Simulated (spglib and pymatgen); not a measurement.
## LuZnPt: one structure

An unreduced description of a crystal follows.

```yaml
crystal:
  lattice:
    - [-4.41406, 1.78376, 4.89410]
    - [-1.76712, -7.36229, -8.43578]
    - [6.19856, 1.84234, 4.91909]
  atoms:
    - { symbol: Lu, position: [0.29109, 0.92160, 0.33424] }
    - { symbol: Lu, position: [0.39045, 0.42160, 0.33424] }
    - { symbol: Lu, position: [0.79109, 0.92160, 0.46854] }
    - { symbol: Lu, position: [0.89045, 0.42160, 0.46854] }
    - { symbol: Pt, position: [0.59627, 0.92160, 0.77753] }
    - { symbol: Pt, position: [0.09627, 0.92160, 0.02525] }
    - { symbol: Pt, position: [0.08527, 0.42160, 0.77753] }
    - { symbol: Pt, position: [0.58527, 0.42160, 0.02525] }
    - { symbol: Zn, position: [0.47064, 0.42160, 0.71362] }
    - { symbol: Zn, position: [0.71090, 0.92160, 0.08916] }
    - { symbol: Zn, position: [0.21090, 0.92160, 0.71362] }
    - { symbol: Zn, position: [0.97064, 0.42160, 0.08916] }
```

Task: Reduce this cell to its standard setting and name the space group.

Result: Orthorhombic, point group mmm, Pearson symbol oP12; the primitive cell holds 12 atoms. Sites, in one of the equivalent choices of origin:

Space group Pnma (No. 62); a = 6.828 Å, b = 3.982 Å, c = 8.125 Å, α = β = γ = 90.00°

```csv
atom,site,symmetry,x,y,z
Lu,4c,.m.,0.0497,0.2500,0.6828
Zn,4c,.m.,0.1299,0.2500,0.0622
Pt,4c,.m.,0.2445,0.2500,0.3739
```

Structure: Materials Project mp-1210625, relaxed with DFT. (spglib and pymatgen; tolerance 0.01 Å.)
